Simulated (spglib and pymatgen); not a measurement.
Simulated powder pattern, Cu Kα, λ = 1.54184 Å (kinematic, ideal powder, no thermal factors, no anomalous dispersion; the 14 strongest lines at most, above 1 %, up to 2θ = 90°):

```
2θ (°)  I/Imax (%)
------  ----------
20.40           39
21.38           33
24.70           38
28.49           22
29.44          100
29.63           26
32.17           68
32.21           63
35.19           44
39.71           37
40.05           21
43.51           31
45.41           20
50.52           22
```

Task: Which structure gives this pattern?
A. Er2SiSeO4, Pbcm (No. 57), a = 6.0202 Å, b = 6.9208 Å, c = 10.7895 Å, α = β = γ = 90.00°
B. Sm2SiSeO4, Pbcm (No. 57), a = 6.1814 Å, b = 7.1479 Å, c = 11.0245 Å, α = β = γ = 90.00°
C. Nd2SiSeO4, Pbcm (No. 57), a = 6.2512 Å, b = 7.2396 Å, c = 11.1286 Å, α = β = γ = 90.00°
D. Ce2SiSeO4, Pbcm (No. 57), a = 6.2854 Å, b = 7.2603 Å, c = 11.1791 Å, α = β = γ = 90.00°

Result: C, Nd2SiSeO4, Pbcm (No. 57), a = 6.2512 Å, b = 7.2396 Å, c = 11.1286 Å, α = β = γ = 90.00°

Other candidates: Ce2SiSeO4, DFT-relaxed, Materials Project mp-542664; Er2SiSeO4, DFT-relaxed, Materials Project mp-17633; Sm2SiSeO4, DFT-relaxed, Materials Project mp-18610.

Structure: Materials Project mp-18466, relaxed with DFT. By spglib and pymatgen, symprec 0.01 Å.
